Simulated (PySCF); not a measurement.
Gas-phase reaction: ZnH2 + 2 OH = Zn(OH)2 + H2

Method: PySCF energies (xtb for GFN2) plus ideal-gas RRHO corrections (1 bar). † marks an energy on the PBE0/def2-TZVP geometry and frequencies; other levels use their own. MP2 and CCSD(T) freeze the core. Open shells (unrestricted): OH (multiplicity 2, electronic degeneracy 4); the rest are closed-shell singlets. GFN2 has no spin-polarisation term. Spin-orbit splitting is ignored; it lowers the true energy and changes the entropy of OH. Zn: all electrons, no relativistic terms. No R ln 2 is added for the mirror-image form of Zn(OH)2. ZnH2, Zn(OH)2: computed as isolated molecules; such fragments, hydroxides, amides, oligomers or adducts are transient or little studied in the gas. MP2 isn't extrapolated to the basis-set limit; its ΔH°(298 K) is -603.6 kJ in def2-SVP and -656.1 kJ in def2-TZVPP. CCSD(T) isn't extrapolated to the basis-set limit; its ΔH°(298 K) is -547.0 kJ in def2-SVP and -592.3 kJ in def2-TZVPP. The harmonic model lacks anharmonicity and excited electronic states, which grow with temperature; levels with a mode under 35 cm⁻¹ are left out. Warning, point group unlike the PBE0 one: Zn(OH)2 (GFN2-xTB).

| level | ΔE electronic, kJ | ΔH°(298 K), kJ | ΔS°(298 K), J/K | ΔG°(600 K), kJ |
|---|---|---|---|---|
| BLYP/def2-TZVP† | -607 | -591 | -153 | -500 |
| CCSD(T)/def2-TZVPP† | -608 | -592 | -153 | -501 |
| GFN2-xTB | -654 | -641 | -148 | -553 |
| MP2/def2-SVP† | -620 | -604 | -153 | -513 |
| MP2/def2-TZVPP† | -672 | -656 | -153 | -565 |
| PBE/def2-SVP | -628 | -612 | -151 | -522 |
| PBE/def2-TZVP† | -630 | -614 | -153 | -523 |
| PBE0/def2-QZVP† | -603 | -586 | -153 | -496 |
| PBE0/def2-SVP† | -584 | -568 | -153 | -477 |
| PBE0/def2-TZVP | -594 | -578 | -153 | -487 |
| r2SCAN/def2-TZVP† | -605 | -589 | -153 | -498 |
ΔH° is lowest at MP2/def2-TZVPP† and highest at PBE0/def2-SVP†. No reference value is set beside these.
